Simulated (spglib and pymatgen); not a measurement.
A powder of Dy2CdTe4 is cubic.

Simulated powder pattern, Ag Kα, λ = 0.560885 Å (kinematic, ideal powder, no thermal factors, no anomalous dispersion; the 18 strongest lines at most, above 1 %, up to 2θ = 30°):

```
2θ (°)  I/Imax (%)
------  ----------
4.40            14
7.20           9.1
8.44            49
8.82           7.8
10.18           69
13.24           30
14.42          100
15.08          5.0
16.73          8.8
17.68           21
19.62           15
20.45           18
22.15           11
22.89           29
24.44          9.6
25.11           38
26.53           11
29.07           12
```

**Question.** What lattice and cell parameters give these lines?

**Answer.** With 1/d² = (h² + k² + l²)/a², the values of sin²θ stand in the ratios 3 : 8 : 11 : 12 : 16 : 27 : 32 : 35 : 43 : 48 : 59 : 64 : 75 : 80 : 91 : 96 : 107 : 128. Centring F, a = b = c = 12.6413 Å, α = β = γ = 90.00°. Lines: 4.40° (111), 7.20° (220), 8.44° (311), 8.82° (222), 10.18° (400), 13.24° (511)+(333), 14.42° (440), 15.08° (531), 16.73° (533), 17.68° (444), 19.62° (553)+(731), 20.45° (800), 22.15° (751)+(555), 22.89° (840), 24.44° (931), 25.11° (844), 26.53° (951)+(773), 29.07° (880). The structure behind the pattern has space group Fd-3m, origin choice 1 (No. 227); the lines alone need not fix it.

Coordinates from mp-1104560 of the Materials Project (computed, not measured). By spglib and pymatgen, symprec 0.01 Å.
